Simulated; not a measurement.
## How fast states decay through VCuO3

Aim: the decay constants that govern tunnelling through VCuO3.

Main program and level: unnamed code; PBE DFT, plane waves, PAW files, in the first sound run; inputs show where later runs differ.

Most raw output is cut from this account.

## (1) Starting point

Symmetry: P1, No. 1, triclinic system. The conventional cell has a = 3.222 Å, b = 5.010 Å, c = 5.533 Å, α = 68.88°, β = 74.67°, γ = 89.10°. Nearest to V lie 4 O at 1.68 to 1.87 Å. Nearest to Cu lie 4 O at 1.87 to 2.13 Å. O has 1 V at 1.71 Å and 2 Cu at 2.06 to 2.13 Å nearest. O has 1 V at 1.68 Å and 1 Cu at 1.87 Å nearest. Nearest to O lie 2 V at 1.87 Å and 1 Cu at 1.96 Å. Farther neighbours and most contacts between anions are not listed.

Structure file:

```cif
data_structure
_symmetry_space_group_name_H-M 'P 1'
_symmetry_Int_Tables_number 1
_cell_length_a 3.2224
_cell_length_b 5.0103
_cell_length_c 5.5326
_cell_angle_alpha 68.881
_cell_angle_beta 74.668
_cell_angle_gamma 89.103
_cell_volume 80.04
loop_
_atom_site_label
_atom_site_type_symbol
_atom_site_fract_x
_atom_site_fract_y
_atom_site_fract_z
_atom_site_occupancy
V1 V 0.25539 0.65544 0.13667 1
Cu2 Cu 0.62318 0.04306 0.44153 1
O3 O 0.20043 0.93688 0.24610 1
O4 O 0.40609 0.78827 0.79783 1
O5 O 0.70631 0.46205 0.25578 1
```

## (2) The bulk crystal and its band edges

The energy window and the wavevectors of the next steps follow from the band edges, so these are searched first, off the mesh as well.

Input file input.yaml:

```yaml
crystal:
  lattice:
    - [3.222381, 0.0, 0.0]
    - [0.078402, 5.009641, 0.0]
    - [1.462863, 1.970802, 4.958362]
  atoms:
    - { symbol: V, position: [0.255392, 0.65544, 0.136666] }
    - { symbol: Cu, position: [0.62318, 0.04306, 0.441526] }
    - { symbol: O, position: [0.200427, 0.936878, 0.246103] }
    - { symbol: O, position: [0.406095, 0.788273, 0.797828] }
    - { symbol: O, position: [0.706306, 0.462049, 0.255777] }
kpoints:
  mp_grid: { grid: [7, 5, 5] }
  band_path: { path: [VBM, CBM], npoints: 30 }
scf:
  occupations: { method: fixed }
hamiltonian:
  xc: pbe
output:
  eigenvalues: true
```

Started as:

```
$ dft run input.yaml --threads 2 --pin off --max-ram 4096MiB --backend cpu --events-out ev --progress --plain --runs-dir out
```

Run time: 58 s. Hardware: 2 threads of Intel Xeon 6975P-C (Granite Rapids), shared host; peak memory 0.47 GiB.

This step gave:

```yaml
free_energy: -11241.0907 eV
fermi_energy: 4.982 eV
gap_on_the_k_mesh: 0.8283 eV
gap_on_path: 0.7724 eV, by band count; negative where bands overlap
direct_gap_on_path: 1.018 eV
edge_places_on_path: 0, 0.6948 1/A along the path
```

The electronic bands at the labelled points (eV, zero at the Fermi level (highest filled level under fixed occupations); # counts the bands kept):

| point | #11 | #12 | #13 | #14 | #15 | #16 | #17 | #18 |
| --- | --- | --- | --- | --- | --- | --- | --- | --- |
| VBM | -0.87 | -0.49 | -0.28 | 0.04 | 1.10 | 1.76 | 2.16 | 2.99 |
| halfway | -0.88 | -0.62 | -0.41 | -0.15 | 0.93 | 1.68 | 2.04 | 3.15 |
| CBM | -0.93 | -0.67 | -0.46 | -0.37 | 0.81 | 1.52 | 2.13 | 2.97 |

The searched edges give 0.772 eV, under the 0.828 eV of the mesh, which misses an edge.

## (3) Decaying states in the gap, plane (001), k-mesh 7×5×5

This step: PBE DFT, plane waves, PAW files; complex bands by layer matching along the plane's normal.

The same crystal is laid in a cell whose first two vectors span the (001) plane (indices of the standard conventional cell, whose axes can be ordered otherwise than in the bulk input). At fixed energy and wavevector in the plane the solver finds all kz, real and complex. A few wavevectors are listed, (0, 0), (-0.4557, 0.0026) and (-0.3125, 0.4792) in units of the plane's reciprocal vectors; the slowest state needn't be among them.

Input file input.yaml:

```yaml
crystal:
  lattice:
    - [3.222381, 0.0, 0.0]
    - [0.078402, 5.009641, 0.0]
    - [-1.462863, -1.970802, 4.958362]
  atoms:
    - { symbol: V, position: [0.744608, 0.34456, 0.136666] }
    - { symbol: Cu, position: [0.37682, 0.95694, 0.441526] }
    - { symbol: O, position: [0.799573, 0.063122, 0.246103] }
    - { symbol: O, position: [0.593905, 0.211727, 0.797828] }
    - { symbol: O, position: [0.293694, 0.537951, 0.255777] }
kpoints:
  mp_grid: { grid: [7, 5, 5] }
scf:
  occupations: { method: fixed }
hamiltonian:
  xc: pbe
output:
  eigenvalues: true
  transmission:
    leads: [[0, 0]]
    kpoints: [[0.0, 0.0], [-0.4557, 0.0026], [-0.3125, 0.4792]]
    e_range: [-1.0, 1.77]
    de: 0.07
```

Wall time 28 s (2 threads); peak memory 0.5 GiB.

Numbers from this step:

```yaml
level_to_which_the_leads_are_filled: 0.4141 eV from the Fermi level
decay_constant_at_the_filling_level_zone_centre: 0.2930 Å⁻¹
decay_constant_at_the_filling_level_slowest_listed_point: 0.293 Å⁻¹
```

K parallel (0, 0); values up to 1.5 1/Å, a degenerate pair printed once or twice; energies at which all values exceed this have no row. Table of Im kz of the slowest decaying states by energy, zero at the highest filled level on the SCF mesh:

| energy (eV) | decay 1 (Å⁻¹) | decay 2 (Å⁻¹) | decay 3 (Å⁻¹) | decay 4 (Å⁻¹) |
| --- | --- | --- | --- | --- |
| -1.00 | 0.367 | 0.449 | 0.769 | 0.948 |
| -0.86 | 0.269 | 0.459 | 0.759 | 0.781 |
| -0.79 | 0.218 | 0.402 | 0.559 | 0.588 |
| -0.65 | 0.241 | 0.313 | 0.756 | 0.942 |
| -0.58 | 0.183 | 0.761 | 0.986 | 1.03 |
| -0.44 | 0.541 | 0.774 | 0.999 | 1.01 |
| -0.37 | 0.789 | 0.823 | 1.00 | 1.16 |
| -0.23 | 0.798 | 0.939 | 1.10 | 1.23 |
| -0.16 | 0.137 | 0.749 | 0.987 | 1.15 |
| -0.02 | 0.151 | 0.249 | 0.702 | 1.04 |
| 0.12 | 0.221 | 0.306 | 0.675 | 1.06 |
| 0.19 | 0.245 | 0.325 | 0.665 | 1.07 |
| 0.33 | 0.280 | 0.353 | 0.645 | 1.09 |
| 0.40 | 0.293 | 0.363 | 0.636 | 1.09 |
| 0.54 | 0.313 | 0.376 | 0.619 | 1.10 |
| 0.61 | 0.321 | 0.379 | 0.610 | 1.11 |
| 0.75 | 0.332 | 0.379 | 0.591 | 1.11 |
| 0.89 | 0.338 | 0.372 | 0.571 | 1.12 |
| 0.96 | 0.340 | 0.364 | 0.560 | 1.12 |
| 1.10 | 0.339 | 0.341 | 0.536 | 1.12 |
| 1.17 | 0.325 | 0.337 | 0.523 | 1.12 |
| 1.31 | 0.276 | 0.329 | 0.453 | 0.534 |
| 1.38 | 0.239 | 0.324 | 0.419 | 0.533 |
| 1.52 | 0.0832 | 0.306 | 0.342 | 0.526 |
| 1.59 | 0.292 | 0.294 | 0.521 | 1.12 |
| 1.73 | 0.114 | 0.255 | 0.507 | 1.12 |

K parallel (-0.4557, 0.0026); values up to 1.5 1/Å, a degenerate pair printed once or twice; energies at which all values exceed this have no row. Table of Im kz of the slowest decaying states by energy, zero at the highest filled level on the SCF mesh:

| energy (eV) | decay 1 (Å⁻¹) | decay 2 (Å⁻¹) | decay 3 (Å⁻¹) | decay 4 (Å⁻¹) |
| --- | --- | --- | --- | --- |
| -1.00 | 0.316 | 0.437 | 0.616 | 0.924 |
| -0.86 | 0.203 | 0.208 | 0.750 | 1.03 |
| -0.79 | 0.107 | 0.146 | 0.244 | 0.689 |
| -0.65 | 0.0518 | 0.196 | 0.290 | 0.590 |
| -0.58 | 0.182 | 0.207 | 0.314 | 0.553 |
| -0.44 | 0.262 | 0.548 | 0.981 | 1.09 |
| -0.37 | 0.149 | 0.300 | 0.557 | 0.964 |
| -0.23 | 0.293 | 0.351 | 0.449 | 0.585 |
| -0.16 | 0.379 | 0.419 | 0.501 | 0.601 |
| -0.02 | 0.479 | 0.532 | 0.599 | 0.619 |
| 0.12 | 0.526 | 0.543 | 0.710 | 0.717 |
| 0.19 | 0.503 | 0.569 | 0.766 | 0.767 |
| 0.33 | 0.453 | 0.618 | 0.761 | 0.831 |
| 0.40 | 0.425 | 0.639 | 0.697 | 0.856 |
| 0.54 | 0.360 | 0.623 | 0.650 | 0.920 |
| 0.61 | 0.319 | 0.606 | 0.637 | 0.957 |
| 0.75 | 0.190 | 0.536 | 0.641 | 0.983 |
| 0.89 | 0.408 | 0.673 | 0.994 | 1.02 |
| 0.96 | 0.306 | 0.686 | 1.000 | 1.01 |
| 1.10 | 0.241 | 0.252 | 0.706 | 0.993 |
| 1.17 | 0.231 | 0.260 | 0.715 | 0.983 |
| 1.31 | 0.145 | 0.225 | 0.730 | 0.964 |
| 1.38 | 0.172 | 0.736 | 0.955 | 0.991 |
| 1.52 | 0.206 | 0.745 | 0.938 | 0.966 |
| 1.59 | 0.148 | 0.246 | 0.748 | 0.931 |
| 1.73 | 0.214 | 0.284 | 0.749 | 0.916 |

K parallel (-0.3125, 0.4792); values up to 1.5 1/Å, a degenerate pair printed once or twice; energies at which all values exceed this have no row. Table of Im kz of the slowest decaying states by energy, zero at the highest filled level on the SCF mesh:

| energy (eV) | decay 1 (Å⁻¹) | decay 2 (Å⁻¹) | decay 3 (Å⁻¹) | decay 4 (Å⁻¹) |
| --- | --- | --- | --- | --- |
| -1.00 | 0.0619 | 0.389 | 0.445 | 0.876 |
| -0.86 | 0.168 | 0.413 | 0.911 | 0.964 |
| -0.79 | 0.219 | 0.232 | 0.377 | 0.889 |
| -0.65 | 0.312 | 0.346 | 0.835 | 1.04 |
| -0.58 | 0.307 | 0.329 | 0.801 | 1.06 |
| -0.44 | 0.437 | 0.705 | 1.07 | 1.08 |
| -0.37 | 0.185 | 0.564 | 0.704 | 1.07 |
| -0.23 | 0.139 | 0.640 | 0.759 | 1.06 |
| -0.16 | 0.128 | 0.660 | 0.781 | 1.06 |
| -0.02 | 0.161 | 0.687 | 0.813 | 1.05 |
| 0.12 | 0.205 | 0.239 | 0.707 | 0.831 |
| 0.19 | 0.258 | 0.285 | 0.715 | 0.836 |
| 0.33 | 0.321 | 0.342 | 0.731 | 0.839 |
| 0.40 | 0.341 | 0.361 | 0.740 | 0.838 |
| 0.54 | 0.366 | 0.387 | 0.756 | 0.831 |
| 0.61 | 0.373 | 0.395 | 0.761 | 0.825 |
| 0.75 | 0.373 | 0.403 | 0.749 | 0.811 |
| 0.89 | 0.352 | 0.397 | 0.688 | 0.819 |
| 0.96 | 0.326 | 0.388 | 0.609 | 0.860 |
| 1.10 | 0.347 | 0.423 | 0.893 | 0.913 |
| 1.17 | 0.212 | 0.367 | 0.368 | 0.894 |
| 1.31 | 0.363 | 0.386 | 0.412 | 0.896 |
| 1.38 | 0.372 | 0.378 | 0.425 | 0.896 |
| 1.52 | 0.337 | 0.350 | 0.438 | 0.896 |
| 1.59 | 0.296 | 0.317 | 0.441 | 0.896 |
| 1.73 | 0.187 | 0.439 | 0.895 | 0.970 |

At the listed wavevectors the last open channel is at -0.02 eV and the next at +0.82 eV on the grid. At +0.40 eV, the grid energy nearest the filling level (the middle of the gap on the SCF mesh), the slowest state at the listed wavevectors decays with κ = 0.293 Å⁻¹, its amplitude falling by e over 3.4 Å. Through 1 nm of this crystal that state's transmission falls by exp(−2 × 0.293 Å⁻¹ × 10 Å) = 0.0029.

## (4) Decay over the two-dimensional zone

The listed points could miss the slowest state, so one energy near mid-gap is solved on a mesh of 16×12.

input.yaml, as its differences from that of step 3:

```diff
@@ -19,6 +19,2 @@
   eigenvalues: true
-  transmission:
-    leads: [[0, 0]]
-    kpoints: [[0.0, 0.0], [-0.4557, 0.0026], [-0.3125, 0.4792]]
-    e_range: [-1.0, 1.77]
-    de: 0.07
+  transmission: { leads: [[0, 0]], kmesh: [16, 12], e_range: [0.39, 0.4], de: 0.05 }
```

It took 52 s on 2 threads; peak memory 0.56 GiB; 1.7 min of CPU time.

This step gave:

* least decay constant on the mesh: 0.2913 Å⁻¹

Slowest decay constant (1/Å; 0 where a channel is open) over k1 and k2. At 0.3900 eV from the Fermi level.

Ten even steps from '0' (0.291) to '9' (0.540):
```
5311211111111235
6212211000001235
6323210000001335
7323100000001345
9433100000001355
9443100000001344
9553100000001334
7543100000001323
6533100000012323
6532100000112212
5532111111112113
4421112222211124
```
Columns: k1 (b1) from -0.5 to 0.438; rows upwards: k2 (b2) from -0.5 to 0.417.

The least value on the mesh is 0.291 Å⁻¹ at +0.39 eV. At that energy the listed points give about 0.291 Å⁻¹ by interpolation, so the mesh holds no clearly slower state.

## (5) Decaying states in the gap, plane (100), k-mesh 5×5×7

The same for the (100) plane, at (0, 0), (0.0026, -0.2083) and (0.4792, 0.224), to see how the decay depends on direction.

Input file input.yaml:

```yaml
crystal:
  lattice:
    - [5.0102544668, 0.0, 0.0]
    - [1.9934520199, 5.1609622598, 0.0]
    - [-0.0504248071, -0.8938996782, 3.0955031923]
  atoms:
    - { symbol: V, position: [0.34456, 0.863334, 0.255392] }
    - { symbol: Cu, position: [0.95694, 0.558474, 0.62318] }
    - { symbol: O, position: [0.063122, 0.753897, 0.200427] }
    - { symbol: O, position: [0.211727, 0.202172, 0.406095] }
    - { symbol: O, position: [0.537951, 0.744223, 0.706306] }
kpoints:
  mp_grid: { grid: [5, 5, 7] }
scf:
  occupations: { method: fixed }
hamiltonian:
  xc: pbe
output:
  eigenvalues: true
  transmission:
    leads: [[0, 0]]
    kpoints: [[0.0, 0.0], [0.0026, -0.2083], [0.4792, 0.224]]
    e_range: [-1.0, 1.77]
    de: 0.05
```

Elapsed: 61 s, on 2 threads; peak memory 0.72 GiB.

Numbers from this step:

```
decay constant at the filling level, zone centre          : 0.3040 Å⁻¹
decay constant at the filling level, slowest listed point : 0.2379 Å⁻¹
```

K parallel (0, 0); values up to 1.5 1/Å, a degenerate pair printed once or twice; energies at which all values exceed this have no row. The Im kz of the slowest decaying states by energy, zero at the highest filled level on the SCF mesh:

| energy (eV) | decay 1 (Å⁻¹) | decay 2 (Å⁻¹) | decay 3 (Å⁻¹) | decay 4 (Å⁻¹) |
| --- | --- | --- | --- | --- |
| -1.000 | 0.0978 | 0.213 | 0.487 | 0.541 |
| -0.800 | 0.0746 | 0.283 | 0.428 | 0.468 |
| -0.600 | 0.255 | 0.638 | 0.643 | 0.765 |
| -0.400 | 0.147 | 0.532 | 0.698 | 0.839 |
| -0.200 | 0.0717 | 0.323 | 0.481 | 0.509 |
| 0.000 | 0.317 | 0.331 | 0.621 | 0.695 |
| 0.200 | 0.318 | 0.393 | 0.508 | 0.686 |
| 0.400 | 0.304 | 0.416 | 0.433 | 0.669 |
| 0.600 | 0.299 | 0.453 | 0.643 | 0.871 |
| 0.800 | 0.209 | 0.460 | 0.610 | 0.875 |
| 1.000 | 0.189 | 0.457 | 0.565 | 0.885 |
| 1.200 | 0.122 | 0.445 | 0.505 | 0.899 |
| 1.400 | 0.411 | 0.419 | 0.921 | 0.974 |
| 1.600 | 0.0277 | 0.421 | 0.960 | 0.974 |

K parallel (0, 0). Table of Re kz of states that move upwards by energy, zero at the highest filled level on the SCF mesh:

| energy (eV) | channel 1 (Å⁻¹) | channel 2 (Å⁻¹) | channel 3 (Å⁻¹) |
| --- | --- | --- | --- |
| -1.00 | - | - | - |
| -0.95 | -0.701 | 0.821 | - |
| -0.85 | - | - | - |
| -0.80 | - | - | - |
| -0.70 | -0.833 | - | - |
| -0.65 | -0.703 | 0.127 | - |
| -0.55 | 0.301 | - | - |
| -0.50 | 0.443 | - | - |
| -0.40 | -0.876 | 0.710 | - |
| -0.35 | -0.390 | 0.797 | - |
| -0.25 | -0.177 | - | - |
| -0.20 | - | - | - |
| -0.10 | - | - | - |
| -0.05 | - | - | - |
| 0.00 | - | - | - |
| 0.05 | - | - | - |
| 0.10 | - | - | - |
| 0.20 | - | - | - |
| 0.25 | - | - | - |
| 0.35 | - | - | - |
| 0.40 | - | - | - |
| 0.50 | - | - | - |
| 0.55 | - | - | - |
| 0.65 | - | - | - |
| 0.70 | - | - | - |
| 0.80 | - | - | - |
| 0.85 | - | - | - |
| 0.95 | -0.843 | - | - |
| 1.00 | -0.786 | - | - |
| 1.10 | -0.699 | - | - |
| 1.15 | -0.662 | - | - |
| 1.25 | -0.593 | - | - |
| 1.30 | -0.559 | - | - |
| 1.40 | -0.909 | -0.492 | - |
| 1.45 | -0.879 | -0.456 | - |
| 1.55 | -0.828 | -0.377 | 0.171 |
| 1.60 | -0.805 | - | - |
| 1.70 | -0.757 | -0.213 | 0.481 |
| 1.75 | -0.729 | -0.0375 | 0.547 |

K parallel (0.0026, -0.2083); values up to 1.5 1/Å, a degenerate pair printed once or twice; energies at which all values exceed this have no row. Table of Im kz of the slowest decaying states by energy, zero at the highest filled level on the SCF mesh:

| energy (eV) | decay 1 (Å⁻¹) | decay 2 (Å⁻¹) | decay 3 (Å⁻¹) | decay 4 (Å⁻¹) |
| --- | --- | --- | --- | --- |
| -1.000 | 0.127 | 0.353 | 0.524 | 0.586 |
| -0.800 | 0.0784 | 0.291 | 0.353 | 0.354 |
| -0.600 | 0.216 | 0.280 | 0.312 | 0.321 |
| -0.400 | 0.0706 | 0.100 | 0.380 | 0.414 |
| -0.200 | 0.272 | 0.316 | 0.505 | 0.602 |
| 0.000 | 0.287 | 0.342 | 0.407 | 0.594 |
| 0.200 | 0.271 | 0.450 | 0.475 | 0.607 |
| 0.400 | 0.238 | 0.474 | 0.537 | 0.570 |
| 0.600 | 0.182 | 0.464 | 0.488 | 0.639 |
| 0.800 | 0.0454 | 0.391 | 0.493 | 0.668 |
| 1.000 | 0.309 | 0.491 | 0.606 | 0.662 |
| 1.200 | 0.201 | 0.483 | 0.525 | 0.619 |
| 1.400 | 0.407 | 0.469 | 0.560 | 0.796 |
| 1.600 | 0.0800 | 0.453 | 0.481 | 0.775 |

K parallel (0.0026, -0.2083). Table of Re kz of states that move upwards by energy, zero at the highest filled level on the SCF mesh:

| energy (eV) | channel 1 (Å⁻¹) | channel 2 (Å⁻¹) | channel 3 (Å⁻¹) |
| --- | --- | --- | --- |
| -1.00 | 0.792 | - | - |
| -0.95 | 0.859 | - | - |
| -0.85 | 1.00 | - | - |
| -0.80 | - | - | - |
| -0.70 | -0.532 | - | - |
| -0.65 | -0.403 | - | - |
| -0.55 | - | - | - |
| -0.50 | 0.337 | 0.748 | - |
| -0.40 | 0.569 | - | - |
| -0.35 | -0.145 | 0.960 | - |
| -0.25 | -0.915 | - | - |
| -0.20 | -0.808 | - | - |
| -0.10 | - | - | - |
| -0.05 | - | - | - |
| 0.00 | - | - | - |
| 0.05 | - | - | - |
| 0.10 | - | - | - |
| 0.20 | - | - | - |
| 0.25 | - | - | - |
| 0.35 | - | - | - |
| 0.40 | - | - | - |
| 0.50 | - | - | - |
| 0.55 | - | - | - |
| 0.65 | - | - | - |
| 0.70 | - | - | - |
| 0.80 | - | - | - |
| 0.85 | 0.934 | - | - |
| 0.95 | 1.01 | - | - |
| 1.00 | -0.990 | - | - |
| 1.10 | -0.934 | - | - |
| 1.15 | -0.904 | - | - |
| 1.25 | -0.833 | - | - |
| 1.30 | -0.792 | - | - |
| 1.40 | -1.01 | -0.710 | - |
| 1.45 | -0.935 | -0.670 | - |
| 1.55 | -0.877 | -0.589 | - |
| 1.60 | -0.855 | -0.546 | - |
| 1.70 | -0.816 | -0.445 | 0.500 |
| 1.75 | -0.797 | 0.580 | - |

K parallel (0.4792, 0.224); values up to 1.5 1/Å, a degenerate pair printed once or twice; energies at which all values exceed this have no row. The Im kz of the slowest decaying states by energy, zero at the highest filled level on the SCF mesh:

| energy (eV) | decay 1 (Å⁻¹) | decay 2 (Å⁻¹) | decay 3 (Å⁻¹) | decay 4 (Å⁻¹) |
| --- | --- | --- | --- | --- |
| -1.00 | 0.241 | 0.299 | 0.485 | 0.522 |
| -0.85 | 0.115 | 0.333 | 0.446 | 0.508 |
| -0.70 | 0.179 | 0.387 | 0.464 | 0.546 |
| -0.60 | 0.0750 | 0.400 | 0.429 | 0.555 |
| -0.45 | 0.368 | 0.478 | 0.487 | 0.626 |
| -0.30 | 0.349 | 0.447 | 0.460 | 0.599 |
| -0.20 | 0.152 | 0.216 | 0.255 | 0.367 |
| -0.05 | 0.354 | 0.405 | 0.413 | 0.419 |
| 0.00 | 0.364 | 0.424 | 0.446 | 0.449 |
| 0.10 | 0.200 | 0.383 | 0.456 | 0.493 |
| 0.25 | 0.293 | 0.383 | 0.490 | 0.534 |
| 0.40 | 0.311 | 0.362 | 0.513 | 0.561 |
| 0.50 | 0.305 | 0.339 | 0.524 | 0.576 |
| 0.65 | 0.280 | 0.295 | 0.536 | 0.579 |
| 0.80 | 0.233 | 0.235 | 0.542 | 0.570 |
| 0.90 | 0.173 | 0.189 | 0.543 | 0.559 |
| 1.05 | 0.0333 | 0.532 | 0.539 | 0.628 |
| 1.20 | 0.0198 | 0.491 | 0.529 | 0.594 |
| 1.35 | 0.430 | 0.511 | 0.533 | 0.664 |
| 1.50 | 0.340 | 0.439 | 0.483 | 0.694 |
| 1.60 | 0.253 | 0.353 | 0.458 | 0.697 |
| 1.75 | 0.0849 | 0.131 | 0.260 | 0.423 |

K parallel (0.4792, 0.224). The Re kz of states that move upwards by energy, zero at the highest filled level on the SCF mesh:

| energy (eV) | channel 1 (Å⁻¹) | channel 2 (Å⁻¹) | channel 3 (Å⁻¹) |
| --- | --- | --- | --- |
| -1.00 | 0.903 | - | - |
| -0.90 | 0.190 | 0.996 | - |
| -0.80 | - | - | - |
| -0.70 | -0.829 | - | - |
| -0.60 | -0.142 | - | - |
| -0.55 | 0.0292 | - | - |
| -0.45 | -0.623 | 0.305 | - |
| -0.35 | -0.459 | - | - |
| -0.25 | - | - | - |
| -0.15 | 0.0368 | - | - |
| -0.05 | 0.317 | - | - |
| 0.00 | 0.452 | - | - |
| 0.05 | - | - | - |
| 0.15 | - | - | - |
| 0.25 | - | - | - |
| 0.35 | - | - | - |
| 0.40 | - | - | - |
| 0.50 | - | - | - |
| 0.60 | - | - | - |
| 0.70 | - | - | - |
| 0.80 | - | - | - |
| 0.90 | - | - | - |
| 1.00 | - | - | - |
| 1.10 | -0.645 | 0.871 | - |
| 1.20 | -0.554 | - | - |
| 1.30 | -0.473 | 1.01 | - |
| 1.35 | -0.987 | -0.432 | - |
| 1.45 | -0.931 | -0.340 | - |
| 1.55 | -0.877 | -0.220 | - |
| 1.65 | -0.816 | -0.0325 | - |
| 1.75 | 0.584 | - | - |

At the listed wavevectors the last open channel is at +0.00 eV and the next at +0.85 eV on the grid. At +0.40 eV, the grid energy nearest the filling level (the middle of the gap on the SCF mesh), the slowest state at the listed wavevectors decays with κ = 0.238 Å⁻¹, its amplitude falling by e over 4.2 Å; the first such run, plane (001), gave 0.293 Å⁻¹.

## (6) Band edges at another level, cutoff 500 eV

This step: r2SCAN DFT, plane waves, PAW files.

The edges again with r2SCAN, at the same atoms. Against that run the cutoff is 500 eV against 420.

Input file input.yaml:

```yaml
crystal:
  lattice:
    - [3.222381, 0.0, 0.0]
    - [0.078402, 5.009641, 0.0]
    - [1.462863, 1.970802, 4.958362]
  atoms:
    - { symbol: V, position: [0.255392, 0.65544, 0.136666] }
    - { symbol: Cu, position: [0.62318, 0.04306, 0.441526] }
    - { symbol: O, position: [0.200427, 0.936878, 0.246103] }
    - { symbol: O, position: [0.406095, 0.788273, 0.797828] }
    - { symbol: O, position: [0.706306, 0.462049, 0.255777] }
kpoints:
  mp_grid: { grid: [7, 5, 5] }
  band_path: { path: [VBM, CBM], npoints: 30 }
scf:
  occupations: { method: fixed }
hamiltonian:
  xc: r2scan
output:
  eigenvalues: true
```

The job ended after 96 s (2 threads; peak memory 0.64 GiB; 3.1 min of CPU time).

This step gave:

```
free energy         : -11255.4578 eV
Fermi energy        : 4.818 eV
gap on the k-mesh   : 0.8610 eV
gap on path         : 0.8057 eV, by band count; negative where bands overlap
direct gap on path  : 1.064 eV
edge places on path : 0, 0.7040 1/A along the path
```

The electronic bands at the labelled points (eV, zero at the Fermi level (highest filled level under fixed occupations); # counts the bands kept):

| point | #11 | #12 | #13 | #14 | #15 | #16 | #17 | #18 |
| --- | --- | --- | --- | --- | --- | --- | --- | --- |
| VBM | -0.90 | -0.52 | -0.30 | 0.04 | 1.14 | 1.82 | 2.21 | 3.09 |
| halfway | -0.91 | -0.64 | -0.42 | -0.15 | 0.97 | 1.73 | 2.10 | 3.24 |
| CBM | -0.96 | -0.69 | -0.47 | -0.37 | 0.85 | 1.56 | 2.18 | 3.06 |

The searched edges give 0.806 eV, under the 0.861 eV of the mesh, which misses an edge.

(Continued in part 2 of 2.)

[Logs are printed without paths, hosts, clocks, repeated set-up lines and the standing remarks that a program may print on its own settings, such as how far it seeks lower states.]

[Hosts, paths, dates, database ids (printed as entryN), source tags and the programs' standing remarks are cut or masked in the printed files.]
